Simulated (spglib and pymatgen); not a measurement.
# NaErS2 structure problem

A powder of NaErS₂ is trigonal.

Simulated powder pattern, Ag Kα, λ = 0.560885 Å (kinematic, ideal powder, no thermal factors, no anomalous dispersion; the 18 strongest lines at most, above 1 %, up to 2θ = 30°):

```
2θ (°)  I/Imax (%)
------  ----------
4.88            81
9.59            45
9.77            12
10.00           32
11.48          100
12.48           20
14.83           21
16.13           39
16.41           39
17.13           25
19.04          8.0
19.13           14
20.08           21
20.33           10
23.09           14
25.67           19
26.04           19
28.46           14
```

Index the lines and give the lattice centring and cell parameters.

Centring R, a = b = 3.9301 Å, c = 19.7647 Å, α = β = 90.00°, γ = 120.00°. Lines: 4.88° (0003), 9.59° (1 0 -1 1), 9.77° (0006), 10.00° (0 1 -1 2), 11.48° (1 0 -1 4), 12.48° (0 1 -1 5), 14.83° (1 0 -1 7), 16.13° (0 1 -1 8), 16.41° (1 1 -2 0), 17.13° (1 1 -2 3), 19.04° (0 2 -2 1), 19.13° (1 1 -2 6), 20.08° (0 2 -2 4), 20.33° (0 1 -1 11), 23.09° (2 0 -2 8), 25.67° (1 1 -2 12), 26.04° (2 1 -3 4), 28.46° (1 2 -3 8). The structure behind the pattern has space group R-3m, hexagonal axes (No. 166); the lines alone need not fix it.

Coordinates from mp-3613 of the Materials Project (computed, not measured). By spglib and pymatgen, symprec 0.01 Å.
